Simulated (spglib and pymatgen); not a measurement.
Film: Mg2CoH5, P4/nmm, origin choice 1 (No. 129), a = b = 4.4112 Å, c = 6.5328 Å, α = β = γ = 90.00°.

Substrate: Pt, Fm-3m (No. 225), a = b = c = 3.9432 Å, α = β = γ = 90.00°; face (110).

Problem. How well do low-index faces of Mg2CoH5 match Pt (110)? Give a small common cell within about 3 % in length and 1 % in angle.

Solution. Several could match; the one computed here: lattice matching after Zur and McGill, cells up to 250 Å², about 3 % in length and 1 % in angle, strain as put on the film; geometry alone, chemistry at the interface ignored.

```
film face  film meshes  substrate meshes  area (Å²)  side 1 (Å)  side 2 (Å)  angle (°)  strain 1 (%)  strain 2 (%)
---------  -----------  ----------------  ---------  ----------  ----------  ---------  ------------  ------------
(001)             none                 –          –           –           –          –             –             –
(100)             none                 –          –           –           –          –             –             –
(110)                4                15      164.9        9.25       17.85       87.3          +2.4          -1.2
(101)                3                10      109.9        9.25       12.15       78.0          +2.4          +2.7
```

Pt: Structure: Materials Project mp-126, relaxed with DFT.

Structure: Materials Project mp-642660, relaxed with DFT. Analysis: spglib and pymatgen, 0.01 Å.
